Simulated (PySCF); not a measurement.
Cl₂F₂HMoN, multiplicity 1. Atoms are numbered in the order given.

```xyz
7

Mo     0.0000     0.0000     0.1256
N      0.0000     0.0000     1.8216
H      0.0000     0.0000     2.8478
F      1.8192     0.0000    -0.2998
F     -1.8192     0.0000    -0.2998
Cl     0.0000     2.2410    -0.4552
Cl     0.0000    -2.2410    -0.4552
```

Coordinates come from a PBE-D3(BJ)/def2-SVP optimisation. The multiplicity is an assumed one; no other spin state was optimised. The structure was generated by enumeration; whether it is a known compound was not checked. The def2 effective core potentials stand for the cores of Mo; spin–orbit coupling is left out.

Method: CAM-B3LYP/def2-TZVP (PySCF).

Symmetry labels are those of the subgroup C2v that the program uses (full group C2v).

Computed valence orbital energies around the gap with their symmetry:
```
orbital  symmetry  energy (eV)
-------  --------  -----------
HOMO−7         A1       -13.63
HOMO−6         B2       -13.55
HOMO−5         B1       -11.89
HOMO−4         B2       -11.44
HOMO−3         A1       -11.13
HOMO−2         B1       -10.89
HOMO−1         A2       -10.81
HOMO           B2       -10.59
LUMO           A2        -3.79
LUMO+1         B2        -2.50
LUMO+2         B1        -1.96
LUMO+3         A1        -1.82
```
